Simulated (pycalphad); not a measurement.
All values are pycalphad results on the COST 507 light-alloy database (1999) (1 atm), not direct measurements. The data set is of 1999 and partly superseded. Phase fractions are per mole of atoms. Diffusion is slow at the low end, where real alloys seldom reach equilibrium.

Q: Give the equilibrium state of Ti-74.6W (at.%) at 650 K.

A: bcc, fraction 0.910, with 82.0 W at.%; hcp, fraction 0.090, with 0.01 W at.%.

Q: Give the equilibrium state of Ti-74.6W (at.%) at 3050 K.

A: bcc, fraction 0.708, with 88.2 W at.%; liquid, fraction 0.292, with 41.6 W at.%.
